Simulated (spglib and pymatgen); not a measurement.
Na₂Cu(NO₃)₄: monoclinic, a = 7.0398 Å, b = 7.7495 Å, c = 9.0752 Å, α = 90.00°, β = 90.13°, γ = 90.00°.

Q: Give the spacings of the planes (1 -1 2) and (011) and the angle between them.

A: d(1 -1 2) = 3.419 Å, d(011) = 5.893 Å, angle between normals 81.1°; both lie in the zone [-3 -1 1].

Q: Give the spacings of the planes (130) and (-1 -2 3) and the angle between them.

A: d(130) = 2.425 Å, d(-1 -2 3) = 2.260 Å, angle between normals 131.1°; both lie in the zone [9 -3 1].

Q: Compute d for (3 0 -2) and (-2 1 1) and their interplanar angle.

A: d(3 0 -2) = 2.086 Å, d(-2 1 1) = 3.024 Å, angle between normals 156.3°; both lie in the zone [213].

Structure: Materials Project mp-1199156, relaxed with DFT. By spglib and pymatgen, symprec 0.01 Å.
